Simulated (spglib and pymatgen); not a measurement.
Space group I4/mmm (No. 139); a = b = 4.1679 Å, c = 13.7843 Å, α = β = γ = 90.00°

```json
[
 {"atom": "Ba", "site": "2a", "symmetry": "4/mmm", "x": "0.0000", "y": "0.0000", "z": "0.0000"},
 {"atom": "Al", "site": "4d", "symmetry": "-4m2", "x": "0.0000", "y": "0.5000", "z": "0.2500"},
 {"atom": "Ge", "site": "4e", "symmetry": "4mm", "x": "0.0000", "y": "0.0000", "z": "0.3607"}
]
```

Question: What layers does a cut along (100) meet, and what is the surface unit cell?

Answer: Surface mesh 4.168 Å × 13.784 Å, angle 90.0°, area 57.45 Å². The stacking repeats (up to a lateral shift) every 2.084 Å. Layers (atoms within 0.1 Å grouped), per mesh:

| layer | height (Å) | atoms | gap to next (Å) |
|---|---|---|---|
| 1 | 0.00 | Al2 Ba Ge2 | 2.08 |

Structure: Materials Project mp-31059, relaxed with DFT. By spglib and pymatgen, symprec 0.01 Å.
